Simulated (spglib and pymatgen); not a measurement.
**Li(Mo3Se4)2 in R-3**

Space group R-3, hexagonal axes (No. 148); a = b = 9.718 Å, c = 11.482 Å, α = β = 90.00°, γ = 120.00°

| atom | site | symmetry | x | y | z |
|---|---|---|---|---|---|
| Li | 3a | -3. | 0.0000 | 0.0000 | 0.0000 |
| Mo | 18f | 1 | 0.0170 | 0.1681 | 0.3997 |
| Se | 6c | 3. | 0.0000 | 0.0000 | 0.2236 |
| Se | 18f | 1 | 0.0064 | 0.3758 | 0.2497 |

Q: Expand the sites to the full conventional cell.

A: 45 atoms, in fractional coordinates:

```tsv
atom	x	y	z
Li	0.0000	0.0000	0.0000
Li	0.3333	0.6667	0.6667
Li	0.6667	0.3333	0.3333
Mo	0.0170	0.1681	0.3997
Mo	0.1511	0.9830	0.3997
Mo	0.1652	0.5156	0.0664
Mo	0.1681	0.1511	0.6003
Mo	0.1822	0.6837	0.2670
Mo	0.3163	0.4986	0.2670
Mo	0.3503	0.8348	0.0664
Mo	0.4844	0.6497	0.0664
Mo	0.4986	0.1822	0.7330
Mo	0.5014	0.8178	0.2670
Mo	0.5156	0.3503	0.9336
Mo	0.6497	0.1652	0.9336
Mo	0.6837	0.5014	0.7330
Mo	0.8178	0.3163	0.7330
Mo	0.8319	0.8489	0.3997
Mo	0.8348	0.4844	0.9336
Mo	0.8489	0.0170	0.6003
Mo	0.9830	0.8319	0.6003
Se	0.0000	0.0000	0.2236
Se	0.0000	0.0000	0.7764
Se	0.3333	0.6667	0.4431
Se	0.3333	0.6667	0.8903
Se	0.6667	0.3333	0.1097
Se	0.6667	0.3333	0.5569
Se	0.0064	0.3758	0.2497
Se	0.0361	0.3269	0.5830
Se	0.0425	0.7027	0.0836
Se	0.2909	0.9639	0.5830
Se	0.2973	0.3397	0.0836
Se	0.3269	0.2909	0.4170
Se	0.3397	0.0425	0.9164
Se	0.3694	0.9936	0.2497
Se	0.3758	0.3694	0.7503
Se	0.6242	0.6306	0.2497
Se	0.6306	0.0064	0.7503
Se	0.6603	0.9575	0.0836
Se	0.6731	0.7091	0.5830
Se	0.7027	0.6603	0.9164
Se	0.7091	0.0361	0.4170
Se	0.9575	0.2973	0.9164
Se	0.9639	0.6731	0.4170
Se	0.9936	0.6242	0.7503
```

Structure: Materials Project mp-1104651, relaxed with DFT. Analysis: spglib and pymatgen, 0.01 Å.
